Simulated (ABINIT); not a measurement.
ABINIT 10.0.3, DFT, PBE, plane waves, JTH v2.0 PBE PAW: Li2S, atoms displaced (from the phase in space group 225, mp-1153), 3 atoms. Basis and mesh were picked for this test and aren't claimed converged.

| Property | Value |
|---|---|
| cell | 4.01, 4.01, 4.01 Å; 60, 60, 60° |
| distance to the nearest atom | 2.41 to 2.43 Å |
| task | scf |
| ecut | 15 Ha |
| pawecutdg | 30 Ha |
| nband | 8 |
| k mesh (ngkpt) | 6×6×6 |
| shiftk | 0×0×0 |
| nstep | 100 |
| tolvrs | 1e-09 |
| occopt | 7 |
| tsmear | 0.002 Ha |
| prtwf | 0 |
| prtden | 0 |
| paral_kgb | 1 |
| ranks over k-points and spins (np_spkpt) | 2 |
| ranks over bands (npband) | 1 |
| ranks over FFT planes (npfft) | 1 |
| bands a rank in one block (bandpp) | 8 |
| wfoptalg | 114 |
| nline | 4 (default) |
| dielng | 1.07748 (default) |
| kptopt | 1 (default) |
| k-points after symmetry | 112 |
| bands | 8 |
| symmetry operations | 1 |

Settings of this run: diemac = 12, iscf = 17, npulayit = 7, iprcel = 0, diemix = 0.2; 2 ranks.

| iteration | deltaE (Ha) | residm | nres2 |
|---|---|---|---|
| 1 | -2.556E+01 | 5.389E-04 | 2.066E+00 |
| 2 | 1.877E-02 | 1.306E-04 | 1.120E+00 |
| 3 | 2.165E-02 | 4.075E-04 | 2.239E-01 |
| 4 | 1.734E-03 | 6.094E-05 | 1.293E-02 |
| 5 | -7.959E-05 | 1.091E-05 | 6.973E-03 |
| 6 | -5.384E-05 | 4.754E-06 | 1.605E-03 |
| 7 | -3.960E-06 | 1.598E-06 | 2.064E-04 |
| 8 | -2.658E-06 | 1.338E-06 | 1.907E-05 |
| 9 | -9.844E-07 | 2.023E-06 | 5.749E-06 |
| 10 | -4.808E-07 | 1.108E-06 | 3.574E-06 |
| 11 | -3.059E-07 | 1.568E-06 | 1.708E-06 |
| 12 | -1.969E-07 | 1.678E-06 | 1.083E-06 |
| 13 | -1.307E-07 | 1.713E-06 | 6.906E-07 |
| 14 | -8.432E-08 | 1.928E-06 | 4.416E-07 |
| 15 | -5.366E-08 | 1.208E-06 | 2.860E-07 |
| 16 | -3.392E-08 | 1.564E-06 | 1.836E-07 |
| 17 | -2.188E-08 | 1.300E-06 | 1.174E-07 |
| 18 | -1.376E-08 | 1.341E-06 | 7.485E-08 |
| 19 | -8.800E-09 | 1.052E-06 | 4.844E-08 |
| 20 | -5.608E-09 | 9.808E-07 | 3.133E-08 |
| 21 | -3.579E-09 | 7.142E-07 | 2.001E-08 |
| 22 | -2.294E-09 | 9.055E-07 | 1.297E-08 |
| 23 | -1.497E-09 | 6.795E-07 | 8.157E-09 |
| 24 | -9.279E-10 | 6.919E-07 | 5.246E-09 |
| 25 | -5.972E-10 | 5.843E-07 | 3.376E-09 |
| 26 | -4.057E-10 | 2.806E-07 | 2.086E-09 |
| 27 | -2.472E-10 | 5.398E-07 | 1.347E-09 |
| 28 | -1.580E-10 | 3.017E-07 | 8.752E-10 |

It converged after 28 SCF iterations.

Task: The cycle is slow. Which setting should be changed?

Result: Several could match; the one computed here: diemix = 0.7 (default) (9 SCF iterations) or diemix = 1 (9 SCF iterations), all else kept. The other changes of this size gave: diemix = 0.4 (13). The first change moves the result by: energy under 0.001 meV/atom, forces (largest component) 0.0028 meV/Å, pressure under 0.001 GPa. Counts are of single runs.
